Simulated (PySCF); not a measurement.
Gas-phase reaction: TiCl₂(OH)₂ + TiCl₄ + 2 HOCl → 2 TiCl₄.H₂O + O₂

Energies from PySCF, thermal terms from the rigid-rotor harmonic-oscillator model, ideal gas at 1 bar. † marks an energy on the PBE0/def2-TZVP geometry and frequencies; other levels use their own. Open shells (unrestricted): O₂ (multiplicity 3); the rest are closed-shell singlets. Adducts (TiCl₄.H₂O) have no counterpoise correction, and HF, PBE, BLYP, B3LYP and PBE0 lack dispersion. TiCl₂(OH)₂, TiCl₄.H₂O: computed as isolated molecules; such fragments, hydroxides, amides, oligomers or adducts are transient or little studied in the gas.

BLYP/def2-TZVP† gives ΔH°(298 K) = -88 kJ.

Question: What do LDA/def2-TZVP†, PBE0/def2-TZVP, r2SCAN/def2-TZVP† give?

Answer: LDA/def2-TZVP†: -132 kJ; PBE0/def2-TZVP: -131 kJ; r2SCAN/def2-TZVP†: -161 kJ. For scale, ΔH°(298 K) is -88 kJ at this level, -124 kJ at ωB97M-V/def2-TZVP†, and runs from -214 to 67 kJ over the 19 levels computed.
